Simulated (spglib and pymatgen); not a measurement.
## Rb4Mn(MoO4)3: a form to analyse

```cif
data_Mn2Mo6O24Rb8
_chemical_formula_sum 'Rb8 Mn2 Mo6 O24'
_space_group_name_H-M_alt 'P31c'
_space_group_IT_number 159
_space_group_name_Hall 'P 3 -2c'
_cell_length_a 6.22259
_cell_length_b 6.22259
_cell_length_c 24.22449
_cell_angle_alpha 90.000
_cell_angle_beta 90.000
_cell_angle_gamma 120.000
loop_
_atom_site_label
_atom_site_type_symbol
_atom_site_symmetry_multiplicity
_atom_site_Wyckoff_symbol
_atom_site_fract_x
_atom_site_fract_y
_atom_site_fract_z
_atom_site_occupancy
Rb1 Rb 2 b 0.33333 0.66667 0.47060 1
Rb2 Rb 2 b 0.33333 0.66667 0.02570 1
Rb3 Rb 2 b 0.66667 0.33333 0.34540 1
Rb4 Rb 2 b 0.66667 0.33333 0.15750 1
Mn1 Mn 2 a 0.00000 0.00000 0.24990 1
Mo1 Mo 2 a 0.00000 0.00000 0.41000 1
Mo2 Mo 2 a 0.00000 0.00000 0.09000 1
Mo3 Mo 2 b 0.33333 0.66667 0.27220 1
O1 O 2 a 0.00000 0.00000 0.33440 1
O2 O 2 a 0.00000 0.00000 0.16520 1
O3 O 6 c 0.31060 0.12790 0.43510 1
O4 O 6 c 0.31260 0.12620 0.06610 1
O5 O 2 b 0.33333 0.66667 0.34500 1
O6 O 6 c 0.06430 0.38080 0.24870 1
```

Problem. Treat the ions as point charges Rb +1, Mn +2, Mo +6, O -2: what are the Madelung potentials and the lattice sum per formula unit?

Solution. Ewald energy -869.99 eV per Rb4Mn(MoO4)3 (-83941 kJ/mol). Potentials: Rb (2b at 0.333, 0.667, 0.471) -14.13 V, Rb (2b at 0.333, 0.667, 0.026) -13.24 V, Rb (2b at 0.667, 0.333, 0.345) -9.35 V, Rb (2b at 0.667, 0.333, 0.157) -9.89 V, Mn (2a) -23.62 V, Mo (2a at 0.000, 0.000, 0.410) -57.97 V, Mo (2a at 0.000, 0.000, 0.090) -57.40 V, Mo (2b) -54.71 V, O (2a at 0.000, 0.000, 0.334) 28.21 V, O (2a at 0.000, 0.000, 0.165) 27.50 V, O (6c at 0.311, 0.128, 0.435) 23.78 V, O (6c at 0.313, 0.126, 0.066) 24.37 V, O (2b) 27.50 V, O (6c at 0.064, 0.381, 0.249) 28.38 V (zero of potential: the cell average). This is the point-charge term alone, without repulsion, polarisation or covalency.

The structure is the DFT-relaxed one (GGA, GGA+U or r2SCAN) of Materials Project entry mp-1219695. (spglib and pymatgen; tolerance 0.01 Å.)
